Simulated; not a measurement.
A self-consistent single point of LaB6 (P4mm, 7 atoms in the cell) with the unnamed code.

Method of the run: PBE (plane waves, PAW; the unnamed code).

```
LaB6
1.0
    4.14752     0.00000     0.00000
    0.00000     4.14752     0.00000
    0.00000     0.00000     4.14752
La B
1 6
Cartesian
  0.00000   0.00000   0.05000
  3.32216   2.07376   2.07376
  2.07376   0.82536   2.07376
  2.07376   3.32216   2.07376
  0.82536   2.07376   2.07376
  2.07376   2.07376   3.32216
  2.07376   2.07376   0.82536
```

Reference input (self-consistent single point, DFT, PBE, plane waves, default PAW files): basis.ecutwfc = 420 eV; kpoints.mp_grid.grid = 8 8 8; hamiltonian.xc = pbe; hamiltonian.pseudopotentials = {kind: paw} (the program's default PAW files); scf.occupations.method = fermi_dirac; scf.occupations.width = 0.1 eV. This run's input differs from it in these lines:

Input for the unnamed code:
```diff
@@ -17,3 +17,3 @@
 kpoints:
-  mp_grid: { grid: [8, 8, 8] }
+  mp_grid: { grid: [13, 13, 13] }
 hamiltonian:
@@ -22,3 +22,3 @@
 scf:
-  occupations: { method: fermi_dirac, width: 0.1 eV }
+  occupations: { method: gaussian, width: 0.2 eV }
 output:
```

Log, with long lists cut:

```
SCF iter   1: F=—  HF=-7189.506993 eV  |F-HF|=—  |Δ(HF+E_count)|=         —  Δρ=3.78e-3  dr2=1.07e-2  ethr=1.77e-3  ⟨swp⟩=4.3  Hψ=19389  notcnv=0
all-band conjugate gradients solve this SCF's bands
preconditioner: auto → Kerker (q_TF=auto, 2.348 Å⁻¹)
SCF iter   2: F=—  HF=-7189.503913 eV  |F-HF|=—  |Δ(HF+E_count)|=   3.08e-3  Δρ=1.67e-3  dr2=1.90e-3  ethr=3.71e-5  ⟨swp⟩=2.4  Hψ=9336  notcnv=0  defer=245
SCF iter   3: F=—  HF=-7189.503457 eV  |F-HF|=—  |Δ(HF+E_count)|=   4.56e-4  Δρ=3.99e-4  dr2=1.33e-4  ethr=6.55e-6  ⟨swp⟩=2.2  Hψ=6786  notcnv=0  defer=245
SCF iter   4: F=—  HF=-7189.503457 eV  |F-HF|=—  |Δ(HF+E_count)|=   1.18e-7  Δρ=7.18e-5  dr2=3.77e-6  ethr=4.59e-7  ⟨swp⟩=2.2  Hψ=5916  notcnv=0  defer=245
SCF iter   5: F=—  HF=-7189.503472 eV  |F-HF|=—  |Δ(HF+E_count)|=   1.45e-5  Δρ=2.04e-5  dr2=3.90e-7  ethr=1.30e-8  ⟨swp⟩=2.5  Hψ=7035  notcnv=0  defer=245
SCF iter   6: F=-7189.503472 eV  HF=-7189.503472 eV  |F-HF|=3.28e-9  |Δ(HF+E_count)|=   1.54e-7  Δρ=3.99e-6  dr2=8.33e-9  ethr=3.45e-10  ⟨swp⟩=9.4  Hψ=20662  notcnv=0
SCF 1 converged in 6 iterations: F = -7189.503472 eV  dr2 = 8.33e-9
Free energy (F): -7189.503472 eV
Internal energy: -7189.485521 eV  (E = F + TS)
E sigma→0 (E₀):  -7189.494496 eV
Entropy (-TS):   -0.017951 eV (-2.564 meV/atom)
Fermi energy:    12.177664 eV
--- Forces (eV/Å), atoms counted from 1 ---
  atom   1  La     0.00000000     0.00000000    -0.27785246
  atom   2  B     -0.19858336     0.00000000     0.06275207
  atom   3  B      0.00000000     0.19858336     0.06275207
  atom   4  B      0.00000000    -0.19858336     0.06275207
  atom   5  B      0.19858336     0.00000000     0.06275207
  atom   6  B      0.00000000     0.00000000    -0.17730925
  atom   7  B     -0.00000000     0.00000000     0.20415428
--- Stress (GPa, compression-positive) ---
        0.875047       0.000000       0.000000
        0.000000       0.875047       0.000000
        0.000000       0.000000       0.929128
  P = ⅓ Tr σ = 0.8931 GPa (8.931 kbar)
  The stress holds the Pulay correction. Without it, at fixed plane waves, as pw.x and ABINIT print it: P = 0.6421 GPa
```

The run converged in 6 iterations. Against the reference run the free energy goes up by 1.6 meV/atom, the pressure hardly changes (0.87 to 0.89 GPa) and the largest force stays at 0.278 eV/Å.

The starting cell has typed, rounded lattice constants, without a prior relaxation at this level. Its lattice was rescaled by up to half a per cent. One atom was moved a little off its site on purpose. The unnamed code's pressure includes its estimate of the finite-basis (Pulay) stress.
